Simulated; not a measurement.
A self-consistent single point of BAs (F-43m, 2 atoms in the cell) with the unnamed code.

Method: HSE06 (plane waves, PAW; the unnamed code).

```yaml
crystal:
  lattice:
    - [0.00000, 2.43252, 2.43252]
    - [2.43252, 0.00000, 2.43252]
    - [2.43252, 2.43252, 0.00000]
  atoms:
    - { symbol: B, position: [0.25000, 0.25000, 0.25000] }
    - { symbol: As, position: [0.00000, 0.00000, 0.00000] }
```

Reference input (self-consistent single point, DFT, HSE06, plane waves, default PAW files): basis.ecutwfc = 420 eV; kpoints.mp_grid.grid = 9 9 9; hamiltonian.xc = hse06; hamiltonian.pseudopotentials = {kind: paw}, with the files named one by one; scf.occupations.method = gaussian; scf.occupations.width = 0.02 eV. This run's input differs from it in these lines:

Input for the unnamed code:
```diff
@@ -10,3 +10,3 @@
 basis:
-  ecutwfc: 420.0
+  ecutwfc: 335.0
 kpoints:
```

Output, abridged:

```
   [... inner SCF lines left out ...]
SCF 1 stopped early in 2 iterations: F = -5012.059564 eV  dr2 = 1.90e-5
Functional: x = pbe(κ = 0.804, μ = 0.2195149727645171) + 0.25 (exact − pbe) at short range (hse, ω = 0.20786987370883472 Å⁻¹), c = pbe(β = 0.06672455060314922); HSE06 as pw.x's `hse` composes it (authors' and Libxc's form: `xc: wpbeh`)
Exchange kernel: α = 0.2500, screened, ω = 0.2079 Å⁻¹, Wigner–Seitz truncation, v(0) = 1046.9296 eV·Å³, q-mesh 9×9×9, nearest image of the exchange supercell L = 30.96 Å, pair-density grid 12×12×12, without the augmentation charges, whose exchange [...]
SCF 2 stopped early in 5 iterations: F = -5013.422873 eV  dr2 = 3.98e-6
hybrid outer 1: dexx = +4.507e-3 eV, tail = 7.63e-5 eV
Exchange kernel: α = 0.2500, screened, ω = 0.2079 Å⁻¹, Wigner–Seitz truncation, v(0) = 1046.9296 eV·Å³, q-mesh 9×9×9, nearest image of the exchange supercell L = 30.96 Å, pair-density grid 12×12×12, without the augmentation charges, whose exchange [...]
SCF 3 converged in 4 iterations: F = -5013.423182 eV  dr2 = 4.14e-9
hybrid outer 2: dexx = +1.216e-6 eV, tail = 3.43e-8 eV, Δε = 3.02e-3 eV (about 1.19e-4 eV left of the loop's levels)
hybrid SCF converged: 2 outer / 9 inner (+2 warm-up), last move |dexx| = 1.22e-6 eV, tail = 3.43e-8 eV
Stability not checked (fock_operator)
Free energy (F): -5013.423182 eV
Frozen-core exchange: fock
Internal energy: -5013.423182 eV  (E = F + TS)
E sigma→0 (E₀):  -5013.423182 eV
Fermi energy:    10.861130 eV
--- Forces (eV/Å), atoms counted from 1 ---
  atom   1  B     -0.00000000     0.00000000     0.00000000
  atom   2  As    -0.00000000     0.00000000     0.00000000
--- Stress (GPa, compression-positive) ---
       -7.443936       0.000000       0.000000
       -0.000000      -7.443936       0.000000
       -0.000000       0.000000      -7.443936
  P = ⅓ Tr σ = -7.4439 GPa (-74.439 kbar)
  The stress holds the Pulay correction. Without it, at fixed plane waves, as pw.x and ABINIT print it: P = -8.8294 GPa
```

The run converged, with 11 iterations in all over 3 SCF loops. Against the reference run the free energy goes up by 14.2 meV/atom, the pressure goes from -7.55 to -7.44 GPa and the gap on the mesh hardly changes (1.930 to 1.929 eV).

The starting cell comes from a database of computed structures (which also holds hypothetical and non-ambient phases and stackings), without a prior relaxation at this level. Its lattice was rescaled by a random factor within 2.5 % of one. The unnamed code's pressure includes its estimate of the finite-basis (Pulay) stress. Without the estimate this run gives -8.83 GPa. The cutoff lies below the one recommended for these files.

Cost on one core of a shared machine: roughly 70 s.
